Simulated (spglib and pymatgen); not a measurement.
The cell below is in an arbitrary setting: basis, origin, orientation and order of atoms are not standard.

```
CELL_PARAMETERS angstrom
      3.68255     0.00000     0.00000
     -1.84128     3.18918     0.00000
     -3.68255     0.00000     5.84140
ATOMIC_POSITIONS crystal
  Nd 0.94783 0.74707 0.59383
  Tb 0.11450 0.08040 0.09383
```

### Question
Determine the space group and list the independent atoms.

### Answer
Hexagonal, point group -6m2, Pearson symbol hP2; the primitive cell holds 2 atoms. Sites, in one of the equivalent choices of origin:

Space group P-6m2 (No. 187); a = 3.6826 Å, b = 3.6826 Å, c = 5.8414 Å, α = 90.00°, β = 90.00°, γ = 120.00°

```csv
atom,site,symmetry,x,y,z
Tb,1a,-6m2,0.0000,0.0000,0.0000
Nd,1d,-6m2,0.3333,0.6667,0.5000
```

The structure is the DFT-relaxed one (GGA, GGA+U or r2SCAN) of Materials Project entry mp-1187356. By spglib and pymatgen, symprec 0.01 Å.
